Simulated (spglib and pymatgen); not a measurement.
Simulated powder pattern, Cu Kα1, λ = 1.54056 Å (kinematic, ideal powder, no thermal factors, no anomalous dispersion; the 14 strongest lines at most, above 1 %, up to 2θ = 90°):

| 2θ (°) | I/Imax (%) |
|---|---|
| 19.34 | 6.0 |
| 25.46 | 26 |
| 29.38 | 12 |
| 34.05 | 8.9 |
| 35.42 | 42 |
| 38.47 | 32 |
| 39.26 | 100 |
| 45.06 | 21 |
| 49.13 | 6.1 |
| 60.71 | 8.6 |
| 60.95 | 22 |
| 70.12 | 18 |
| 74.42 | 24 |
| 74.94 | 13 |

### Question
To which candidate does the pattern belong?
(A) HoGa3, P6₃/mmc (No. 194), a = b = 6.0756 Å, c = 9.3514 Å, α = β = 90.00°, γ = 120.00°
(B) YHo, P-6m2 (No. 187), a = b = 3.6110 Å, c = 5.7992 Å, α = β = 90.00°, γ = 120.00°
(C) HoGa2, P6/mmm (No. 191), a = b = 4.1561 Å, c = 4.0917 Å, α = β = 90.00°, γ = 120.00°
(D) HoGa, Cmcm (No. 63), a = 4.3010 Å, b = 10.7441 Å, c = 4.0248 Å, α = β = γ = 90.00°

### Answer
A, HoGa3, P6₃/mmc (No. 194), a = b = 6.0756 Å, c = 9.3514 Å, α = β = 90.00°, γ = 120.00°

Other candidates: YHo, DFT-relaxed, Materials Project mp-1215900; HoGa, DFT-relaxed, Materials Project mp-1018073; HoGa2, DFT-relaxed, Materials Project mp-1256.

Structure: Materials Project mp-1188285, relaxed with DFT. By spglib and pymatgen, symprec 0.01 Å.
